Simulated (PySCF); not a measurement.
Gas-phase reaction: H₃SiN(CH₃)₂ + CH₃SiH₂ → NH₃ + 2 SiH₃ + C₃H₅ (allyl)

Method: PySCF energies plus ideal-gas RRHO corrections (1 bar). S°(298 K) at PBE0/def2-TZVP differs from the NASA 1993 table for C₃H₅ (allyl) (-17 J/mol/K); whether the harmonic model or the table's entry is off was not settled. † marks an energy on the PBE0/def2-TZVP geometry and frequencies; other levels use their own. CCSD(T) freezes the core. 6-31G* has spherical d functions here. Open shells (unrestricted): CH₃SiH₂ (multiplicity 2), SiH₃ (multiplicity 2), C₃H₅ (allyl) (multiplicity 2); the rest are closed-shell singlets. CH₃SiH₂: computed as isolated molecules; such fragments, hydroxides, amides, oligomers or adducts are transient or little studied in the gas. CCSD(T) isn't extrapolated to the basis-set limit. The harmonic model lacks anharmonicity and excited electronic states, which grow with temperature; levels with a mode under 35 cm⁻¹ are left out. Internal rotation in H₃SiN(CH₃)₂, CH₃SiH₂ is treated as a harmonic vibration of one conformer, which makes the entropy rough. Warning, spin contamination: C₃H₅ (allyl) (CCSD(T)/def2-SVP†, HF/6-31G*).

ΔH° and ΔS° at 298 K: CCSD(T)/def2-SVP† 386 kJ, 289 J/K; HF/6-31G* 283 kJ, 291 J/K; PBE/def2-TZVP† 373 kJ, 289 J/K; PBE0/def2-TZVP 387 kJ, 289 J/K.

Question: With the heat capacities included, give log10 K (1 bar) at 500, 1200, 1400, 2000, 2500 K from CCSD(T)/def2-SVP†, HF/6-31G*, PBE/def2-TZVP†, PBE0/def2-TZVP.

Answer: 
| T (K) | CCSD(T)/def2-SVP† | HF/6-31G* | PBE/def2-TZVP† | PBE0/def2-TZVP |
|---|---|---|---|---|
| 500 | -25.2 | -14.3 | -23.9 | -25.3 |
| 1200 | -1.8 | 2.9 | -1.3 | -1.9 |
| 1400 | 0.5 | 4.6 | 1.0 | 0.5 |
| 2000 | 4.5 | 7.6 | 4.9 | 4.5 |
| 2500 | 6.3 | 8.9 | 6.6 | 6.3 |
